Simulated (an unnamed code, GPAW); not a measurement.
# Atomic orbitals against plane waves on 10 relaxed junctions

How near do orbital bases of three sizes come to a plane-wave transmission?

**Method.** GPAW 26.7.0 in a basis of numerical atomic orbitals with PAW setups; lead and junction are solved self-consistently in repeated cells 9 Å or more across, their Hamiltonian and overlap matrices go into Green's functions with semi-infinite leads (ASE), and T is the Landauer transmission at zero bias, at the junction cell's Fermi level, for one spin or as the mean of both where a run is spin-polarised. The reference is the unnamed code (plane waves, PAW datasets, transmission by matching layers) on the same cell, meshes and smearing; PBE throughout. sz: one function a shell; szp: with polarisation; dzp: two functions a shell with polarisation. All levels use the geometry relaxed with plane waves.

The runs side by side:

```
                                                        junction  T, plane waves      dzp    szp      sz
                      C2 in line between two Ir chains (rebuilt)            2.07     2.04   2.04    2.03
             Sn chain with an H atom bridging one bond (rebuilt)             1.9      1.9   1.89    1.88
                      C2 in line between two Ru chains (rebuilt)            1.77      1.8   1.78    1.76
        Sn chain with one Pt atom in line (rebuilt) (short lead)            1.54     1.55   1.52    1.61
                     Sn chain with two P atoms in line (rebuilt)            1.53     1.62    1.7    1.78
                              Ag chain with two Mg atoms in line           0.962    0.959  0.964    0.97
                     Fe chain with one Au atom in line (rebuilt)            0.66    0.642  0.599    0.66
           C6 chain between two Ga chains (rebuilt) (short lead)            0.35    0.381  0.361   0.331
Al chain with a C atom on top of one atom (rebuilt) (short lead)           0.198    0.206  0.205   0.239
              butane-1,4-diamine between two Ir chains (rebuilt)         0.00291  0.00507  0.012  0.0119
```

What this shows: Within 10 % of the plane-wave T lie 9 of 10 junctions in dzp, 8 of 10 junctions in szp and 7 of 10 junctions in sz. The median miss is 2.2 % (dzp), 2.3 % (szp) and 3.2 % (sz). The dzp basis is farthest off for butane-1,4-diamine between two Ir chains (rebuilt) (0.00507 against 0.00291). The median miss falls at each step of the basis.

Caveats: The two programs also differ in their PAW data, so part of each miss isn't the basis. T at one energy is a hard test where a resonance or band edge lies near. Spin-orbit coupling is left out, which matters for the heavier atoms here. Junctions whose dzp lead is shut at the Fermi level or whose end layer misses the lead by over 0.25 eV were left out, as were those with T under 1e-4 or a step of over 50 meV between the plane-wave lead's periods. Short lead: that step is over 25 meV, more than the program accepts, so the reference itself is in doubt. Rebuilt: atoms moved over 0.6 Å on relaxing, so the name is that of the start and the chain may have broken.

Measured cost of this study's runs, whether or not they are used above, on shared hosts:

| program | run | level | formula | atoms | k-mesh | cutoff | hardware | runs | wall time |
| --- | --- | --- | --- | --- | --- | --- | --- | --- | --- |
| unnamed code | SCF and transmission | PBE | Ir8C | 18 | 1×1×2 | 420 eV | 4 threads of Intel Xeon Platinum 8559C (Emerald Rapids) | 1 | 92 s |
| unnamed code | SCF and transmission | PBE | Sn12H; MgAg7; H6Ir8C2N | 13 to 34 | 1×1×2 to 1×1×3 | 420 eV | 4 threads of Arm Neoverse V1 | 3 | 86 s to 4.7 min each |
| unnamed code | SCF and transmission | PBE | Ru8C; Sn12Pt | 13 to 18 | 1×1×2 | 420 eV | 4 threads of AMD EPYC 7R13 (Zen 3) | 2 | 2 to 2.1 min each |
| unnamed code | SCF and transmission | PBE | Sn6P | 14 | 1×1×2 | 420 eV | 4 threads of Arm Neoverse N1 | 1 | 3.4 min |
| unnamed code | SCF and transmission | PBE, spin-polarised | Fe12Au | 13 | 1×1×3 | 420 eV | 4 threads of Arm Neoverse N1 | 1 | 20 min |
| unnamed code | SCF and transmission | PBE | Ga2C | 18 | 1×1×2 | 420 eV | 4 threads of Intel Xeon 6975P-C (Granite Rapids) | 1 | 85 s |
| unnamed code | SCF and transmission | PBE | Al15C | 16 | 1×1×2 | 420 eV | 4 threads of Arm Neoverse V2 | 1 | 45 s |

[Logs are printed without paths, hosts, clocks, repeated set-up lines and the standing remarks that a program may print on its own settings, such as how far it seeks lower states.]
